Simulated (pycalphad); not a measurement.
All values are pycalphad results on the COST 507 light-alloy database (1999) (1 atm), not direct measurements. No gas phase is included, though pure Ti would boil below 3850 K. The database dates from 1999; later assessments differ in places, in temperatures and in the compounds included. Kinetics are ignored, which matters at the lower temperatures.

Question: How does the equilibrium phase assembly of W-5.063Ti (wt.%) change on cooling from 3850 K to 550 K?

Answer: 
| T (K) | phases above | phases below |
|---|---|---|
| 3470.2 | liquid | bcc + liquid |
| 2814.2 | bcc + liquid | bcc |
| 616.6 | bcc | bcc + hcp |
Changes were sought between steps of 75 K, so a narrower field can be missed.
